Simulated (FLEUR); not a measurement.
## E(M) of NiAgSe2

Wanted: E(M) for NiAgSe2, with its minima.

Method: PBE; all-electron FLAPW, Dirac cores, scalar-relativistic bands, in FLEUR MaX-R8.1.

### Step 1. The starting structure

The structure is trigonal, space group R3m (No. 160). The conventional cell has a = 3.641 Å, b = 3.641 Å, c = 20.761 Å, α = 90.00°, β = 90.00°, γ = 120.00°. Ni has 6 Se at 2.42 to 2.46 Å nearest. Ag has 4 Se at 2.56 to 2.81 Å nearest. Nearest to Se lie 3 Ni at 2.42 Å and 1 Ag at 2.56 Å. Nearest to Se lie 3 Ni at 2.46 Å and 3 Ag at 2.81 Å. Farther neighbours and most contacts between anions are not listed.

The cell comes from a database of computed structures and need not be the stable phase.

### Step 2. The free run

The free run tells which range of moments is worth scanning.

inpgen writes inp.xml from crystal.txt; cutoffs, mixing, functional, smearing and local orbitals are then set in the file. The k list default-1 (kpts.xml, not shown) is a Γ-centred 6×6×6 mesh; where the ranks do not divide the number of points, some are split in two of half the weight.

inp.xml reads:

```
<?xml version="1.0" encoding="UTF-8" standalone="no"?>
<fleurInput fleurInputVersion="0.39">
   <comment>
      NiAgSe2
   </comment>
   <calculationSetup>
      <cutoffs Kmax="3.68" Gmax="14.7" GmaxXC="14.7" numbands="0"/>
      <scfLoop itmax="90" minDistance="0.00002" maxIterBroyd="15" imix="Anderson" alpha="0.05" precondParam="0.5" spinf="2.0" sdNocoIR="T"/>
      <coreElectrons ctail="T" frcor="F" kcrel="0" coretail_lmax="0"/>
      <xcFunctional name="pbe" relativisticCorrections="F"/>
      <magnetism jspins="2"/>
      <soc l_soc="F" theta="0.0" phi="0.0" spav="F"/>
      <expertModes spex="0" secvar="F"/>
      <geometryOptimization l_f="F" forcealpha="1.0" forcemix="BFGS" epsdisp="0.00001" epsforce="0.00001"/>
      <ldaU l_linMix="F" mixParam="0.05" spinf="1.0"/>
   </calculationSetup>
   <cell>
      <bzIntegration valenceElectrons="67.0" mode="hist" fermiSmearingEnergy="0.00183747">
         <kPointListSelection listName="default-1"/>
         <xi:include xmlns:xi="http://www.w3.org/2001/XInclude" href="kpts.xml"> </xi:include>
      </bzIntegration>
      <xi:include xmlns:xi="http://www.w3.org/2001/XInclude" href="sym.xml"> </xi:include>
      <bulkLattice scale="1.0">
         <bravaisMatrix>
            <row-1>    3.4405282008240201     1.9863898829126736    13.0775144356587685</row-1>
            <row-2>   -3.4405282008240201     1.9863898829126736    13.0775144356587685</row-2>
            <row-3>    0.0000000000000000    -3.9727797658064499    13.0775144356587685</row-3>
         </bravaisMatrix>
      </bulkLattice>
   </cell>
   <atomSpecies>
      <species name="Nickel (Ni2.001" element="Ni" atomicNumber="28">
         <mtSphere radius="2.23" gridPoints="737" logIncrement="0.017"/>
         <atomicCutoffs lmax="8" lnonsphr="6"/>
         <electronConfig flipSpins="F">
            <coreConfig>(1s1/2) (2s1/2) (2p1/2) (2p3/2)</coreConfig>
            <valenceConfig>(3s1/2) (3p1/2) (3p3/2) (4s1/2) (3d3/2) (3d5/2)</valenceConfig>
            <stateOccupation state="(3d3/2)" spinUp="2.0" spinDown="1.2"/>
            <stateOccupation state="(3d5/2)" spinUp="3.0" spinDown="1.8"/>
         </electronConfig>
         <energyParameters s="4" p="4" d="3" f="4"/>
         <lo type="SCLO" l="0" n="3" eDeriv="0"/>
         <lo type="SCLO" l="1" n="3" eDeriv="0"/>
      </species>
      <species name="Silver (Ag)" element="Ag" atomicNumber="47">
         <mtSphere radius="2.49" gridPoints="823" logIncrement="0.016"/>
         <atomicCutoffs lmax="10" lnonsphr="8"/>
         <electronConfig flipSpins="F">
            <coreConfig>(1s1/2) (2s1/2) (2p1/2) (2p3/2) (3s1/2) (3p1/2) (3p3/2) (4s1/2) (3d3/2) (3d5/2)</coreConfig>
            <valenceConfig>(4p1/2) (4p3/2) (5s1/2) (4d3/2) (4d5/2)</valenceConfig>
            <stateOccupation state="(5s1/2)" spinUp="0.500000" spinDown="0.500000"/>
         </electronConfig>
         <energyParameters s="5" p="5" d="4" f="4"/>
         <lo type="SCLO" l="1" n="4" eDeriv="0"/>
      </species>
      <species name="Selenium (Se)" element="Se" atomicNumber="34">
         <mtSphere radius="2.23" gridPoints="737" logIncrement="0.017"/>
         <atomicCutoffs lmax="8" lnonsphr="6"/>
         <electronConfig flipSpins="F">
            <coreConfig>(1s1/2) (2s1/2) (2p1/2) (2p3/2) (3s1/2) (3p1/2) (3p3/2)</coreConfig>
            <valenceConfig>(4s1/2) (3d3/2) (3d5/2) (4p1/2) (4p3/2)</valenceConfig>
            <stateOccupation state="(4p1/2)" spinUp="0.666667" spinDown="0.666667"/>
            <stateOccupation state="(4p3/2)" spinUp="1.333333" spinDown="1.333333"/>
         </electronConfig>
         <energyParameters s="4" p="4" d="3" f="4"/>
      </species>
   </atomSpecies>
   <atomGroups>
      <atomGroup species="Nickel (Ni2.001">
         <relPos label="                   1">.0028590000 .0028590000 .0028590000</relPos>
         <force calculate="T" relaxXYZ="TTT"/>
      </atomGroup>
      <atomGroup species="Silver (Ag)">
         <relPos label="                   2">-.1489280000 -.1489280000 -.1489280000</relPos>
         <force calculate="T" relaxXYZ="TTT"/>
      </atomGroup>
      <atomGroup species="Selenium (Se)">
         <relPos label="                   3">-.2723190000 -.2723190000 -.2723190000</relPos>
         <force calculate="T" relaxXYZ="TTT"/>
      </atomGroup>
      <atomGroup species="Selenium (Se)">
         <relPos label="                   4">.2743880000 .2743880000 .2743880000</relPos>
         <force calculate="T" relaxXYZ="TTT"/>
      </atomGroup>
   </atomGroups>
   <output dos="F" band="F" slice="F">
      <bandDOS minEnergy="-.5*Htr" maxEnergy="0.5*Htr" sigma="0.015" storeEVData="T"/>
      <plotting iplot="0" polar="F">
         <plot TwoD="T" vec1="  1.0  0.0  0.0" vec2="  0.0  1.0  0.0" vec3="  0.0  0.0  1.0" zero="  0.0  0.0  0.0" file="plot"/>
      </plotting>
      <moessbauerParams electricFieldGradient="F" isomerShift="F" coreHyperfine="F" valenceHyperfine="F"/>
   </output>
</fleurInput>
```

crystal.txt reads:

```
NiAgSe2
&input film=F cartesian=F /
1.82064911737  1.05115225802  6.92032261470
-1.82064911737  1.05115225802  6.92032261470
0.00000000000  -2.10230451603  6.92032261470
1.8897261246
1.0 1.0 1.0

4
28 0.00285900000  0.00285900000  0.00285900000 : 2.001
47 0.85107200000  0.85107200000  0.85107200000
34 0.72768100000  0.72768100000  0.72768100000
34 0.27438800000  0.27438800000  0.27438800000

&kpt div1=6 div2=6 div3=6 gamma=T /
```

On the command line:

```
$ OMP_NUM_THREADS=1 inpgen -f crystal.txt > inpgen.log  # inp.xml is then edited as shown
$ OMP_NUM_THREADS=1 mpirun -n 4 fleur_MPI > fleur.log
```

Log:

```text
Welcome to FLEUR        (www.flapw.de)
      MaX-Release 8.1          (www.max-centre.eu)

 ========== k-point set info ==========
 Selected k-point list: default-1
 k-point list type: mesh
 6 x 6 x 6
 Number of k points: 32

 ------------Calculation Setup---------------------------
 Number of MPI-tasks      :            4
 Number of PE/node        :            4
 Number of OMP-threads    :            1
 k-points in parallel     :            4
 pe's per k-point         :            1
 No of k-point loops      :            8
 Eigenvalue solver        :       lapack
 Number of basis functions:          484
 Approximate size of matrices (H+S) per k-point:         0.007 GB
 --------------------------------------------------------
 Iteration:     1   Distance:      26.23505623 me/bohr^3
 Iteration:     2   Distance:      21.37698966 me/bohr^3
 Iteration:     3   Distance:      15.92834853 me/bohr^3
 Iteration:     4   Distance:      14.32243341 me/bohr^3
 Iteration:     5   Distance:       5.18937416 me/bohr^3
 Iteration:     6   Distance:       3.17796260 me/bohr^3
 Iteration:     7   Distance:       1.27634878 me/bohr^3
 Iteration:     8   Distance:       1.36780957 me/bohr^3
 Iteration:     9   Distance:       1.27240872 me/bohr^3
 Iteration:    10   Distance:       1.43552961 me/bohr^3
[... 20 iterations left out ...]
 Iteration:    31   Distance:       0.00116462 me/bohr^3
 Iteration:    32   Distance:       0.00093201 me/bohr^3
 Iteration:    33   Distance:       0.00081108 me/bohr^3
 Iteration:    34   Distance:       0.00041075 me/bohr^3
 Iteration:    35   Distance:       0.00044578 me/bohr^3
 Iteration:    36   Distance:       0.00056652 me/bohr^3
 Iteration:    37   Distance:       0.00007431 me/bohr^3
 Iteration:    38   Distance:       0.00004033 me/bohr^3
 Iteration:    39   Distance:       0.00006093 me/bohr^3
 Iteration:    40   Distance:       0.00001425 me/bohr^3

 ********************************************************************
 Run finished successfully
 Stop message:
   all done
 ********************************************************************

--- out.xml (last complete iteration) ---
<iteration numberForCurrentRun="   40" overallNumber="   40">
         [... left out ...]
         <bandgap value="0.0210582263" units="eV"/>
         <sumValenceSingleParticleEnergies value="-58.0644380254" units="Htr"/>
         <FermiEnergy value="0.2523318260" units="Htr"/>
         <valenceDensity>
            <mtCharges spin="1">
               <mtCharge atomType="1" total="8.5919250" s="1.1659103" p="3.1752374" d="4.2365359" f="0.0120188"/>
               <mtCharge atomType="2" total="7.8361316" s="0.1585990" p="3.0856489" d="4.5824763" f="0.0076274"/>
               <mtCharge atomType="3" total="7.0042693" s="0.7593925" p="1.2326231" d="5.0039142" f="0.0064264"/>
               <mtCharge atomType="4" total="6.9973643" s="0.7631463" p="1.2227547" d="5.0040681" f="0.0058174"/>
            </mtCharges>
            <mtCharges spin="2">
               <mtCharge atomType="1" total="8.3386086" s="1.1655637" p="3.1724450" d="3.9866341" f="0.0118099"/>
               <mtCharge atomType="2" total="7.8201709" s="0.1481235" p="3.0820138" d="4.5808980" f="0.0073803"/>
               <mtCharge atomType="3" total="6.9673312" s="0.7537776" p="1.2017093" d="5.0036489" f="0.0063099"/>
               <mtCharge atomType="4" total="6.9750728" s="0.7569037" p="1.2073120" d="5.0036285" f="0.0056741"/>
            </mtCharges>
            <spinDependentCharge spin="1" total="33.6905929" interstitial="3.2609027" mtSpheres="30.4296902"/>
            <spinDependentCharge spin="2" total="33.3094071" interstitial="3.2082236" mtSpheres="30.1011835"/>
            <totalCharge value="67.0000000000"/>
         </valenceDensity>
         [... left out ...]
         <allElectronCharges>
            <spinDependentCharge spin="1" total="71.6905929" interstitial="3.2614477" mtSpheres="68.4291451"/>
            <spinDependentCharge spin="2" total="71.3094071" interstitial="3.2087680" mtSpheres="68.1006391"/>
            <totalCharge value="142.9999999746"/>
         </allElectronCharges>
         <magneticMomentsInMTSpheres units="muBohr">
            <globalMagMoment atomType="1" vec="0.00000   0.00000   0.25332"/>
            <localMagMoment atomType="1" vec="0.00000   0.00000   0.25332"/>
            <globalMagMoment atomType="2" vec="0.00000   0.00000   0.01596"/>
            <localMagMoment atomType="2" vec="0.00000   0.00000   0.01596"/>
            <globalMagMoment atomType="3" vec="0.00000   0.00000   0.03694"/>
            <localMagMoment atomType="3" vec="0.00000   0.00000   0.03694"/>
            <globalMagMoment atomType="4" vec="0.00000   0.00000   0.02229"/>
            <localMagMoment atomType="4" vec="0.00000   0.00000   0.02229"/>
         </magneticMomentsInMTSpheres>
         <moessbauerParams unitsHFF="kG" unitsIS="e/bohr^3" unitsEFG="Htr/bohr^2">
         </moessbauerParams>
         <totalEnergy value="   -11698.5821522507" units="Htr">
            <sumOfEigenvalues value="    -6868.0821326574">
               <coreElectrons value="-6810.0176946320"/>
               <valenceElectrons value="-58.0644380254"/>
            </sumOfEigenvalues>
            <densityCoulombPotentialIntegral value="-18447.0947624715"/>
            <densityEffectivePotentialIntegral value="-18953.9084888926"/>
            <chargeDenXCDenIntegral value="-389.1934488429"/>
            <FockExchangeEnergyValence value="0.0000000000"/>
            <FockExchangeEnergyCore value="0.0000000000"/>
            <atomTypeDependentContributions atomType="1">
               <electronNucleiInteractionDifferentMTs value="1824.0446455235"/>
               <MadelungTerm value="-9.6338643984"/>
            </atomTypeDependentContributions>
            <atomTypeDependentContributions atomType="2">
               <electronNucleiInteractionDifferentMTs value="6437.2801971483"/>
               <MadelungTerm value="-18.8101121194"/>
            </atomTypeDependentContributions>
            <atomTypeDependentContributions atomType="3">
               <electronNucleiInteractionDifferentMTs value="2922.5894319372"/>
               <MadelungTerm value="-18.3957443203"/>
            </atomTypeDependentContributions>
            <atomTypeDependentContributions atomType="4">
               <electronNucleiInteractionDifferentMTs value="2922.6234386836"/>
               <MadelungTerm value="-18.2902442766"/>
            </atomTypeDependentContributions>
            <tkbTimesEntropy value="0.0009642597"/>
            <freeEnergy value="-11698.5831165104"/>
            <extrapolationTo0K value="-11698.5826343806"/>
         </totalEnergy>
         <densityConvergence units="me/bohr^3">
            <chargeDensity spin="1" distance="0.0000098890"/>
            <chargeDensity spin="2" distance="0.0000077300"/>
            <overallChargeDensity distance="0.0000142511"/>
            <spinDensity distance="0.0000105829"/>
         </densityConvergence>
      </iteration>
```

Wall time 3.6 min (4 MPI ranks of Arm Neoverse V1, shared host); peak memory 0.54 GiB; 14 min of CPU time.

Spin moment in the muffin-tin sphere by atom:

| atom | spin moment in the muffin-tin sphere (μB) |
| --- | --- |
| Ni1 | 0.253 |
| Ag2 | 0.016 |
| Se3 | 0.037 |
| Se4 | 0.022 |

Numbers from this step:

```yaml
free_energy: -318334.6637 eV
program_s_band_gap_on_this_mesh_in_a_metal_only_a_level_spacing: 0.02106 eV
magnetization: 0.3812 μB
final_state: ferromagnetic
```

After 40 cycles the largest moment stands at 0.253 μB.

### Step 3. No spin polarisation

Changes to inp.xml since step 2:

```diff
@@ -10,3 +10,3 @@
       <xcFunctional name="pbe" relativisticCorrections="F"/>
-      <magnetism jspins="2"/>
+      <magnetism jspins="1"/>
       <soc l_soc="F" theta="0.0" phi="0.0" spav="F"/>
@@ -31,3 +31,3 @@
    <atomSpecies>
-      <species name="Nickel (Ni2.001" element="Ni" atomicNumber="28">
+      <species name="Nickel (Ni)" element="Ni" atomicNumber="28">
          <mtSphere radius="2.23" gridPoints="737" logIncrement="0.017"/>
@@ -37,4 +37,4 @@
             <valenceConfig>(3s1/2) (3p1/2) (3p3/2) (4s1/2) (3d3/2) (3d5/2)</valenceConfig>
-            <stateOccupation state="(3d3/2)" spinUp="2.0" spinDown="1.2"/>
-            <stateOccupation state="(3d5/2)" spinUp="3.0" spinDown="1.8"/>
+            <stateOccupation state="(3d3/2)" spinUp="1.600000" spinDown="1.600000"/>
+            <stateOccupation state="(3d5/2)" spinUp="2.400000" spinDown="2.400000"/>
          </electronConfig>
@@ -68,3 +68,3 @@
    <atomGroups>
-      <atomGroup species="Nickel (Ni2.001">
+      <atomGroup species="Nickel (Ni)">
          <relPos label="                   1">.0028590000 .0028590000 .0028590000</relPos>
```

Changes to crystal.txt since step 2:

```diff
@@ -9,3 +9,3 @@
 4
-28 0.00285900000  0.00285900000  0.00285900000 : 2.001
+28 0.00285900000  0.00285900000  0.00285900000
 47 0.85107200000  0.85107200000  0.85107200000
```

Log:

```text
[banner, memory and clock lines left out]
Welcome to FLEUR        (www.flapw.de)
      MaX-Release 8.1          (www.max-centre.eu)

 ========== k-point set info ==========
 Selected k-point list: default-1
 k-point list type: mesh
 6 x 6 x 6
 Number of k points: 32

 [... set-up left out ...]
 Iteration:     1   Distance:      24.20253417 me/bohr^3
 Iteration:     2   Distance:      14.75048561 me/bohr^3
 Iteration:     3   Distance:      10.23445986 me/bohr^3
 Iteration:     4   Distance:      10.14087911 me/bohr^3
 Iteration:     5   Distance:       5.86598435 me/bohr^3
 Iteration:     6   Distance:       6.84849732 me/bohr^3
 Iteration:     7   Distance:       1.21736482 me/bohr^3
 Iteration:     8   Distance:       1.93076724 me/bohr^3
[... lines left out ...]
 Iteration:    18   Distance:       0.00061602 me/bohr^3
 Iteration:    19   Distance:       0.00026300 me/bohr^3
 Iteration:    20   Distance:       0.00009363 me/bohr^3
 Iteration:    21   Distance:       0.00008291 me/bohr^3
 Iteration:    22   Distance:       0.00003032 me/bohr^3
 Iteration:    23   Distance:       0.00001241 me/bohr^3

 ********************************************************************
 Run finished successfully
 Stop message:
   all done
 ********************************************************************

--- out.xml (last complete iteration) ---
<iteration numberForCurrentRun="   23" overallNumber="   23">
         [... left out ...]
         <bandgap value="0.0033855787" units="eV"/>
         <sumValenceSingleParticleEnergies value="-58.0615587204" units="Htr"/>
         <FermiEnergy value="0.2518171037" units="Htr"/>
         [... left out ...]
         <totalEnergy value="   -11698.5819656777" units="Htr">
            <sumOfEigenvalues value="    -6868.0842925595">
               <coreElectrons value="-6810.0227338391"/>
               <valenceElectrons value="-58.0615587204"/>
            </sumOfEigenvalues>
         [... left out ...]
            <freeEnergy value="-11698.5830599003"/>
            <extrapolationTo0K value="-11698.5825127890"/>
         </totalEnergy>
         <densityConvergence units="me/bohr^3">
            <chargeDensity spin="1" distance="0.0000124145"/>
         </densityConvergence>
      </iteration>
```

It took 76 s on 4 MPI ranks; peak memory 0.41 GiB.

Read from the output:

| Item | Value |
| --- | --- |
| free energy | -318334.6622 eV |
| program's band gap on this mesh (in a metal only a level spacing) | 0.003386 eV |
| final state | non-magnetic (no spin polarisation) |

Its energy lies +1.5 meV a cell from the free run's.

(Part 1 of 2 ends here.)

[Logs and program files are shortened in this print: banners, set-up blocks, solver, clock and traceback lines can be left out without a mark of their own.]

[Logs are printed without paths, hosts, clocks, repeated set-up lines and the standing remarks that a program may print on its own settings, such as how far it seeks lower states.]

[Hosts, paths, dates, database ids (printed as entryN), source tags and the programs' standing remarks are cut or masked in the printed files.]

[Where a cell is said to come from a database of computed structures, the database is the Materials Project.]
